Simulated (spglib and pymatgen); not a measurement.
Given:

```
CELL_PARAMETERS angstrom
     -1.98628     1.98628     5.25350
      1.98628    -1.98628     5.25350
      1.98628     1.98628    -5.25350
ATOMIC_POSITIONS crystal
  Eu 0.00000 0.00000 0.00000
  Co 0.75000 0.25000 0.50000
  Co 0.25000 0.75000 0.50000
  Ge 0.36384 0.36384 0.00000
  Ge 0.63616 0.63616 0.00000
```

Problem. Reduce this cell to its standard setting and name the space group.

Solution. Tetragonal, point group 4/mmm, Pearson symbol tI10; the primitive cell holds 5 atoms. Sites, in one of the equivalent choices of origin:

Space group I4/mmm (No. 139); a = b = 3.973 Å, c = 10.507 Å, α = β = γ = 90.00°

```tsv
atom	site	symmetry	x	y	z
Eu	2a	4/mmm	0.0000	0.0000	0.0000
Co	4d	-4m2	0.0000	0.5000	0.2500
Ge	4e	4mm	0.0000	0.0000	0.3638
```

Coordinates from mp-1206612 of the Materials Project (computed, not measured). By spglib and pymatgen, symprec 0.01 Å.
